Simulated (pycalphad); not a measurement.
Computed with pycalphad from the COST 507 light-alloy database (1999), at 1 atm. The data set is of 1999 and partly superseded. Phase fractions are per mole of atoms.

Give the equilibrium state of Ta-48.45Al (at.%) at 1050 K.

SIGMA, fraction 0.608, with 41.0 Al at.%; AL3TA2_L, fraction 0.392, with 60.0 Al at.%.

Give the equilibrium state of Ta-48.45Al (at.%) at 1800 K.

SIGMA, fraction 0.657, with 42.4 Al at.%; AL3TA2_H, fraction 0.343, with 60.0 Al at.%.

Database names, with the compositions (at.%) that they take in these runs: SIGMA: Ta 57-66 Al 34-43; AL3TA2_H: Al 60 Ta 40; AL3TA2_L: Al 60 Ta 40.
